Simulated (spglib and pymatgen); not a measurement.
Total pair distribution g(r) of the ideal crystal, all pairs weighted alike, broadened by a Gaussian of σ = 0.08 Å:

```
r (Å) | g(r)
      1.8 |  0.00
      1.9 |  0.05
      2.0 | ###### 0.69
      2.1 | ################ 1.96
      2.2 | ########## 1.17
      2.3 | ### 0.31
      2.4 | ######### 1.03
      2.5 | ############ 1.50
      2.6 | ############ 1.42
      2.7 | ############### 1.84
      2.8 | ######### 1.09
      2.9 | ##################### 2.51
      3.0 | ############################## 3.62
      3.1 | ############ 1.45
      3.2 | ## 0.24
      3.3 | #### 0.51
      3.4 | ###### 0.75
      3.5 | ## 0.24
      3.6 |  0.02
      3.7 |  0.00
      3.8 |  0.02
      3.9 | ### 0.42
      4.0 | ############## 1.69
      4.1 | ################ 1.96
      4.2 | ######### 1.03
      4.3 | ### 0.33
      4.4 | ## 0.25
      4.5 | ########## 1.21
      4.6 | ############### 1.75
      4.7 | ########### 1.34
      4.8 | ########### 1.28
      4.9 | ############## 1.64
      5.0 | ################ 1.97
      5.1 | ######## 0.98
      5.2 | #### 0.51
      5.3 | ###### 0.71
      5.4 | ####### 0.80
      5.5 | ### 0.37
      5.6 | ###### 0.72
      5.7 | ################### 2.26
      5.8 | ################ 1.94
      5.9 | ###### 0.73
      6.0 | ### 0.38
```

Task: Which structure gives this pair distribution?
A. La4Ti3O12, R-3, hexagonal axes (No. 148), a = b = 5.6022 Å, c = 26.3702 Å, α = β = 90.00°, γ = 120.00°
B. Ti3Cu3O, Fd-3m, origin choice 1 (No. 227), a = b = c = 11.1747 Å, α = β = γ = 90.00°
C. Ti4Cu2O, Fd-3m, origin choice 1 (No. 227), a = b = c = 11.3984 Å, α = β = γ = 90.00°
D. Sr4Ti3O10, I4/mmm (No. 139), a = b = 3.9107 Å, c = 28.1832 Å, α = β = γ = 90.00°

Result: C, Ti4Cu2O, Fd-3m, origin choice 1 (No. 227), a = b = c = 11.3984 Å, α = β = γ = 90.00°

Other candidates: La4Ti3O12, DFT-relaxed, Materials Project mp-3249; Ti3Cu3O, DFT-relaxed, Materials Project mp-21457; Sr4Ti3O10, DFT-relaxed, Materials Project mp-31213.

Coordinates from mp-22432 of the Materials Project (computed, not measured). (spglib and pymatgen; tolerance 0.01 Å.)
